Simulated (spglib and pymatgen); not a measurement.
Space group P6/mmm (No. 191); a = b = 5.5010 Å, c = 7.5786 Å, α = β = 90.00°, γ = 120.00°

```csv
atom,site,symmetry,x,y,z
Eu,1b,6/mmm,0.0000,0.0000,0.5000
Eu,1a,6/mmm,0.0000,0.0000,0.0000
B,2d,-6m2,0.3333,0.6667,0.5000
Pt,6i,2mm,0.5000,0.5000,0.3011
Pt,2c,-6m2,0.3333,0.6667,0.0000
```

Problem. List the spots of the zero-order Laue zone for the beam along [011].

Solution. one of each Friedel pair, out to 0.90 1/Å (kinematic intensities, thin crystal, no double diffraction; above 0.5 % of the strongest):

```json
[
 {"hkl": "100", "g (1/Å)": "0.210", "d (Å)": "4.764", "I (%)": "4.0"},
 {"hkl": "2 -1 1", "g (1/Å)": "0.387", "d (Å)": "2.586", "I (%)": "12"},
 {"hkl": "1 1 -1", "g (1/Å)": "0.387", "d (Å)": "2.586", "I (%)": "12"},
 {"hkl": "200", "g (1/Å)": "0.420", "d (Å)": "2.382", "I (%)": "100"},
 {"hkl": "1 -2 2", "g (1/Å)": "0.449", "d (Å)": "2.226", "I (%)": "70"},
 {"hkl": "2 -2 2", "g (1/Å)": "0.496", "d (Å)": "2.017", "I (%)": "30"},
 {"hkl": "0 2 -2", "g (1/Å)": "0.496", "d (Å)": "2.017", "I (%)": "30"},
 {"hkl": "3 -2 2", "g (1/Å)": "0.615", "d (Å)": "1.626", "I (%)": "6.4"},
 {"hkl": "1 2 -2", "g (1/Å)": "0.615", "d (Å)": "1.626", "I (%)": "6.4"},
 {"hkl": "300", "g (1/Å)": "0.630", "d (Å)": "1.588", "I (%)": "5.4"},
 {"hkl": "2 -3 3", "g (1/Å)": "0.682", "d (Å)": "1.466", "I (%)": "6.4"},
 {"hkl": "1 -3 3", "g (1/Å)": "0.682", "d (Å)": "1.466", "I (%)": "6.4"},
 {"hkl": "400", "g (1/Å)": "0.840", "d (Å)": "1.191", "I (%)": "30"},
 {"hkl": "4 -3 3", "g (1/Å)": "0.854", "d (Å)": "1.171", "I (%)": "4.1"},
 {"hkl": "1 3 -3", "g (1/Å)": "0.854", "d (Å)": "1.171", "I (%)": "4.1"},
 {"hkl": "2 -4 4", "g (1/Å)": "0.898", "d (Å)": "1.113", "I (%)": "19"}
]
```

Structure: Materials Project mp-1103637, relaxed with DFT. Worked out with spglib and pymatgen to 0.01 Å.
